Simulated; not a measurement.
Potential energy curve for Ga₂, triplet.

Calculation: FIC NEVPT4(SD) on CASSCF(6,8)/cc-pVTZ, cores with 3d frozen.

The batch members p0 to p19 hold the bond at 2.18, 2.28, 2.45, 2.51, 2.63, 2.70, 2.75, 2.92, 2.98, 3.10, 3.34, 3.70, 4.12, 4.49, 4.91, 5.31, 5.97, 6.63, 7.27, 8.00 Å.

Input:

Input for the program:
```yaml
# input.yaml
basis:
  gaussian: { orbitals: cc-pvtz }
correlation:
  method: fic_nevpt4_sd
  electrons: outside_noble_gas
  active_space:
    shells:
      - { l: s, shell: 4, species: Ga }
      - { l: p, shell: 4, species: Ga }
    window: { electrons: 6, orbitals: 8 }
scf:
  omitted_lower_state_checks: [cluster_reference, increment]
batch:
  members: [p0.yaml, p1.yaml, p2.yaml, p3.yaml, p4.yaml, p5.yaml, p6.yaml, p7.yaml, p8.yaml, p9.yaml, p10.yaml, p11.yaml, p12.yaml, p13.yaml, p14.yaml, p15.yaml, p16.yaml, p17.yaml, p18.yaml, p19.yaml]

# p10.yaml, one of the 20 members of this batch
crystal:
  periodic: [false, false, false]
  atoms:
    - { symbol: Ga, position_ang: [0.0, 0.0, 0.0] }
    - { symbol: Ga, position_ang: [0.0, 0.0, 3.34] }
total_charge: 0
magnetization:
  spin_polarized: false
  initial_magnetization: 2
```

Lines of the output on each member:

```
Member 0: Total energy: -104672.55383383 eV, -3846.6454037879 hartree
Member 0: Checks for a lower state left out: starts, cluster_reference, orbital_swaps, neighbouring_geometries, increment
Member 1: Total energy: -104672.81399656 eV, -3846.6549645919 hartree
Member 1: Checks for a lower state left out: starts, cluster_reference, orbital_swaps, neighbouring_geometries, increment
Member 2: Total energy: -104672.99074303 eV, -3846.6614599049 hartree
Member 2: Checks for a lower state left out: starts, cluster_reference, orbital_swaps, neighbouring_geometries, increment
Member 3: Total energy: -104672.99957178 eV, -3846.6617843554 hartree
Member 3: Checks for a lower state left out: starts, cluster_reference, orbital_swaps, neighbouring_geometries, increment
Member 4: Total energy: -104673.05211591 eV, -3846.6637153169 hartree
Member 4: Checks for a lower state left out: starts, cluster_reference, orbital_swaps, neighbouring_geometries, increment
Member 5: Total energy: -104673.07374769 eV, -3846.6645102699 hartree
Member 5: Checks for a lower state left out: starts, cluster_reference, orbital_swaps, neighbouring_geometries, increment
Member 6: Total energy: -104673.07661498 eV, -3846.6646156411 hartree
Member 6: Checks for a lower state left out: starts, cluster_reference, orbital_swaps, neighbouring_geometries, increment
Member 7: Total energy: -104673.02962030 eV, -3846.6628886183 hartree
Member 7: Checks for a lower state left out: starts, cluster_reference, orbital_swaps, neighbouring_geometries, increment
Member 8: Total energy: -104672.99815607 eV, -3846.6617323293 hartree
Member 8: Checks for a lower state left out: starts, cluster_reference, orbital_swaps, neighbouring_geometries, increment
Member 9: Total energy: -104672.92090515 eV, -3846.6588934101 hartree
Member 9: Checks for a lower state left out: starts, cluster_reference, orbital_swaps, neighbouring_geometries, increment
Member 10: Total energy: -104672.73762555 eV, -3846.6521580091 hartree
Member 10: Checks for a lower state left out: starts, cluster_reference, orbital_swaps, neighbouring_geometries, increment
Member 11: Total energy: -104672.46300986 eV, -3846.6420660685 hartree
Member 11: Checks for a lower state left out: starts, cluster_reference, orbital_swaps, increment
Member 12: Total energy: -104672.20979662 eV, -3846.6327606539 hartree
Member 12: Checks for a lower state left out: starts, cluster_reference, orbital_swaps, increment
Member 13: Total energy: -104672.05846661 eV, -3846.6271993785 hartree
Member 13: Checks for a lower state left out: starts, cluster_reference, orbital_swaps, increment
Member 14: Total energy: -104671.87002337 eV, -3846.6202742170 hartree
Member 14: Checks for a lower state left out: starts, cluster_reference, orbital_swaps, increment
Member 15: Total energy: -104671.83981674 eV, -3846.6191641438 hartree
Member 15: Checks for a lower state left out: starts, cluster_reference, orbital_swaps, increment
Member 16: Total energy: -104671.81590780 eV, -3846.6182855065 hartree
Member 16: Checks for a lower state left out: starts, cluster_reference, orbital_swaps, increment
Member 17: Total energy: -104671.80574406 eV, -3846.6179119959 hartree
Member 17: Checks for a lower state left out: starts, cluster_reference, orbital_swaps, increment
Member 18: Total energy: -104671.80081278 eV, -3846.6177307748 hartree
Member 18: Checks for a lower state left out: starts, cluster_reference, orbital_swaps, increment
Member 19: Total energy: -104671.79771302 eV, -3846.6176168607 hartree
Member 19: Checks for a lower state left out: starts, cluster_reference, orbital_swaps, increment
```

The natural occupations jump between 2.51 and 2.63 Å in the active space behind NEVPT4(SD).
